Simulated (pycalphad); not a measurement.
Phase fractions of Al-14.5Li-0.47Cu-74.6Mg (at.%)

All values are pycalphad results on the COST 507 light-alloy database (1999) (1 atm), not direct measurements. These are 1990s assessments: newer ones move some temperatures and phases. Not assessed as a whole: an extrapolation from subsystems, which can miss ternary compounds. Amounts are mole fractions of atoms. Kinetics are ignored, which matters at the lower temperatures.

```
T (°C)  liquid    hcp  LAVES_C36   ALLI  ALCULI_T1
------  ------  -----  ---------  -----  ---------
577      1.000      -          -      -          -
527      0.727  0.273          -      -          -
477      0.436  0.564          -      -          -
427      0.278  0.720      0.002      -          -
377          -  0.857      0.015  0.128          -
327          -  0.821      0.015  0.164          -
277          -  0.798      0.015  0.187          -
227          -    [?]      0.014    [?]          -
177          -    [?]      0.014    [?]          -
127          -  0.785          -  0.197      0.019
77           -  0.784          -  0.197      0.019
```

Q: Fill in the missing entries.

A: 
- 227, hcp: 0.787
- 227, ALLI: 0.199
- 177, hcp: 0.781
- 177, ALLI: 0.205

Database names, with the compositions (at.%) that they take in these runs: LAVES_C36: Al 33-36 Cu 31-33 Mg 33; ALLI: Li 49 Al 47 Mg 2; ALCULI_T1: Al 50 Li 25 Cu 25.
